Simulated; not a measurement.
Job for CH₅AlAsF, SMILES [Al]([F])([AsH2])[CH3], PBE-D3(BJ)/def2-SVP.

Input for the program:
```yaml
crystal:
  periodic: [false, false, false]
  atoms:
    - {symbol: Al, position_ang: [-0.94811436, 0.27866031, 0.26695133]}
    - {symbol: As, position_ang: [1.29193415, -0.45235155, -0.35381000]}
    - {symbol: H, position_ang: [1.75719051, -0.30988797, 1.09701673]}
    - {symbol: H, position_ang: [1.67965818, 0.98848064, -0.70143529]}
    - {symbol: F, position_ang: [-1.61666165, -0.48716825, 1.59875291]}
    - {symbol: C, position_ang: [-2.05427196, 1.57790400, -0.67208557]}
    - {symbol: H, position_ang: [-3.05240469, 1.15977972, -0.88761978]}
    - {symbol: H, position_ang: [-1.60642055, 1.91499697, -1.62045148]}
    - {symbol: H, position_ang: [-2.21077684, 2.46873809, -0.03841001]}
basis:
  gaussian:
    orbitals: def2-SVP
hamiltonian:
  xc: pbe
  dispersion: d3bj
relax: {f_tol: 0.002, max_steps: 200}
```

Output:

```
Functional definition: PBE
integrals: 0.05 GiB planned
1152 factors; their error is unknown
mean field: 0.26 GiB planned
mean field evaluation 1: about -71236.9065 eV, gradient 6.6e1 eV
mean field evaluation 2: about -71212.2924 eV, gradient 1.2e2 eV
mean field evaluation 4: about -71246.4079 eV, gradient 1.0e1 eV
mean field evaluation 8: about -71246.6432 eV, gradient 1.6e-1 eV
mean field evaluation 16: about -71246.5731 eV, gradient 1.8e-4 eV
mean field -71246.57306548 eV, -2618.2632674946 hartree, gradient 3.8e-5 eV, S^2 0.000000; 0 other end points of the search recorded, 0 dependent functions left out
the calculation of the forces begins
reference -71246.57310406 eV, -2618.2632689123 hartree; 33, 33 occupied and 70, 70 virtual orbitals, 1152 factors
relax step   1: F+E_penalty+E_count = -71246.73736806 eV  Δ(F+E_penalty+E_count) = +0.000e0 eV  max|allowed force component| = 2.851e-1 eV/Å  Δτ_max = 0.0000 Å  (27 SCF iters, accepted)
these checks for a lower state are left out or cut short: starts, cluster_reference, orbital_swaps, neighbouring_geometries, increment
integrals: 0.05 GiB planned
1152 factors; their error is unknown
mean field: 0.26 GiB planned
mean field -71246.57967067 eV, -2618.2635102309 hartree, gradient 1.6e-5 eV, S^2 0.000000; 0 other end points of the search recorded, 0 dependent functions left out
the calculation of the forces begins
reference -71246.57970928 eV, -2618.2635116498 hartree; 33, 33 occupied and 70, 70 virtual orbitals, 1152 factors
relax step   2: F+E_penalty+E_count = -71246.74380775 eV  Δ(F+E_penalty+E_count) = -6.440e-3 eV  max|allowed force component| = 1.817e-1 eV/Å  Δτ_max = 0.0176 Å  (29 SCF iters, accepted)
these checks for a lower state are left out or cut short: starts, cluster_reference, orbital_swaps, neighbouring_geometries, increment
integrals: 0.05 GiB planned
1152 factors; their error is unknown
mean field: 0.26 GiB planned
mean field evaluation 32: about -71246.5815 eV, gradient 1.7e-5 eV
mean field -71246.58145555 eV, -2618.2635758242 hartree, gradient 1.7e-5 eV, S^2 0.000000; 0 other end points of the search recorded, 0 dependent functions left out
the calculation of the forces begins
reference -71246.58149411 eV, -2618.2635772412 hartree; 33, 33 occupied and 70, 70 virtual orbitals, 1152 factors
relax step   3: F+E_penalty+E_count = -71246.74540750 eV  Δ(F+E_penalty+E_count) = -1.600e-3 eV  max|allowed force component| = 4.414e-2 eV/Å  Δτ_max = 0.0163 Å  (29 SCF iters, accepted)
these checks for a lower state are left out or cut short: starts, cluster_reference, orbital_swaps, neighbouring_geometries, increment
integrals: 0.05 GiB planned
1152 factors; their error is unknown
mean field: 0.26 GiB planned
mean field -71246.58157647 eV, -2618.2635802679 hartree, gradient 2.6e-5 eV, S^2 0.000000; 0 other end points of the search recorded, 0 dependent functions left out
the calculation of the forces begins
reference -71246.58161502 eV, -2618.2635816845 hartree; 33, 33 occupied and 70, 70 virtual orbitals, 1152 factors
relax step   4: F+E_penalty+E_count = -71246.74555383 eV  Δ(F+E_penalty+E_count) = -1.463e-4 eV  max|allowed force component| = 1.076e-2 eV/Å  Δτ_max = 0.0046 Å  (22 SCF iters, accepted)
these checks for a lower state are left out or cut short: starts, cluster_reference, orbital_swaps, neighbouring_geometries, increment
integrals: 0.05 GiB planned
1152 factors; their error is unknown
mean field: 0.26 GiB planned
mean field -71246.58151080 eV, -2618.2635778543 hartree, gradient 1.7e-5 eV, S^2 0.000000; 0 other end points of the search recorded, 0 dependent functions left out
the calculation of the forces begins
reference -71246.58154933 eV, -2618.2635792706 hartree; 33, 33 occupied and 70, 70 virtual orbitals, 1152 factors
relax step   5: F+E_penalty+E_count = -71246.74551712 eV  Δ(F+E_penalty+E_count) = +3.670e-5 eV  max|allowed force component| = 2.348e-2 eV/Å  Δτ_max = 0.0075 Å  (30 SCF iters, rejected (line search))
these checks for a lower state are left out or cut short: starts, cluster_reference, orbital_swaps, neighbouring_geometries, increment
integrals: 0.05 GiB planned
1152 factors; their error is unknown
mean field: 0.26 GiB planned
mean field -71246.58159047 eV, -2618.2635807824 hartree, gradient 1.2e-5 eV, S^2 0.000000; 0 other end points of the search recorded, 0 dependent functions left out
the calculation of the forces begins
reference -71246.58162902 eV, -2618.2635821989 hartree; 33, 33 occupied and 70, 70 virtual orbitals, 1152 factors
relax step   6: F+E_penalty+E_count = -71246.74558519 eV  Δ(F+E_penalty+E_count) = -3.136e-5 eV  max|allowed force component| = 3.921e-3 eV/Å  Δτ_max = 0.0037 Å  (22 SCF iters, accepted)
these checks for a lower state are left out or cut short: starts, cluster_reference, orbital_swaps, neighbouring_geometries, increment
integrals: 0.05 GiB planned
1152 factors; their error is unknown
mean field: 0.26 GiB planned
mean field -71246.58156754 eV, -2618.2635799398 hartree, gradient 1.7e-5 eV, S^2 0.000000; 0 other end points of the search recorded, 0 dependent functions left out
the calculation of the forces begins
reference -71246.58160608 eV, -2618.2635813561 hartree; 33, 33 occupied and 70, 70 virtual orbitals, 1152 factors
relax step   7: F+E_penalty+E_count = -71246.74556564 eV  Δ(F+E_penalty+E_count) = +1.954e-5 eV  max|allowed force component| = 9.320e-3 eV/Å  Δτ_max = 0.0057 Å  (30 SCF iters, rejected (line search))
these checks for a lower state are left out or cut short: starts, cluster_reference, orbital_swaps, neighbouring_geometries, increment
integrals: 0.05 GiB planned
1152 factors; their error is unknown
mean field: 0.26 GiB planned
mean field evaluation 64: about -71246.5816 eV, gradient 8.9e-6 eV
mean field -71246.58159248 eV, -2618.2635808563 hartree, gradient 8.9e-6 eV, S^2 0.000000; 0 other end points of the search recorded, 0 dependent functions left out
the calculation of the forces begins
reference -71246.58163103 eV, -2618.2635822727 hartree; 33, 33 occupied and 70, 70 virtual orbitals, 1152 factors
relax step   8: F+E_penalty+E_count = -71246.74559592 eV  Δ(F+E_penalty+E_count) = -1.074e-5 eV  max|allowed force component| = 1.612e-3 eV/Å  Δτ_max = 0.0028 Å  (22 SCF iters, accepted)
integrals: 0.05 GiB planned
1152 factors; their error is unknown
mean field: 0.26 GiB planned
mean field -71246.58159248 eV, -2618.2635808563 hartree, gradient 8.8e-6 eV, S^2 0.000000; 1 other end points of the search recorded, 0 dependent functions left out
the calculation of the forces begins
reference -71246.58163103 eV, -2618.2635822727 hartree; 33, 33 occupied and 70, 70 virtual orbitals, 1152 factors
Total energy: -71246.74563446 eV, -2618.2696092879 hartree
Atom 0 at    -0.937881     0.276116     0.263863 Å, force     0.000533    -0.000620    -0.000795 eV/Å
Atom 1 at     1.301673    -0.471187    -0.366773 Å, force    -0.000095    -0.000142     0.000427 eV/Å
Atom 2 at     1.740839    -0.304611     1.100969 Å, force    -0.000128     0.000372     0.000083 eV/Å
Atom 3 at     1.665218     0.991271    -0.698082 Å, force    -0.000274    -0.000179    -0.000018 eV/Å
Atom 4 at    -1.607150    -0.483611     1.615025 Å, force     0.000281    -0.000040     0.000057 eV/Å
Atom 5 at    -2.051746     1.580266    -0.674329 Å, force    -0.001612     0.000799    -0.000397 eV/Å
Atom 6 at    -3.051776     1.151895    -0.897108 Å, force     0.000664     0.000256     0.000516 eV/Å
Atom 7 at    -1.600165     1.929056    -1.624781 Å, force     0.000408     0.000002     0.000354 eV/Å
Atom 8 at    -2.218881     2.469956    -0.029875 Å, force     0.000223    -0.000449    -0.000226 eV/Å
Dipole moment:    -0.010484     0.284682    -0.223224 e Å
```

The run converged.
